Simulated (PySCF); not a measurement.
Gas-phase reaction: Te(CH₃)₂ → H₂Te + C₂H₄

Energies from PySCF, thermal terms from the rigid-rotor harmonic-oscillator model, ideal gas at 1 bar. † marks an energy on the PBE0/def2-TZVP geometry and frequencies. MP2 freezes the core. All species are closed-shell singlets. B3LYP is the form with VWN-RPA correlation. Te: scalar-relativistic def2 core potential, no spin-orbit coupling. MP2 isn't extrapolated to the basis-set limit.

PBE0/def2-QZVP† gives ΔH°(298 K) = 104 kJ.

**Question.** What do MP2/def2-SVP†, B3LYP/def2-TZVP†, MP2/def2-TZVPP† give?

**Answer.** MP2/def2-SVP†: 85 kJ; B3LYP/def2-TZVP†: 77 kJ; MP2/def2-TZVPP†: 113 kJ. For scale, ΔH°(298 K) is 104 kJ at this level, 96 kJ at ωB97M-V/def2-TZVP†, and runs from 60 to 121 kJ over the 18 levels computed.
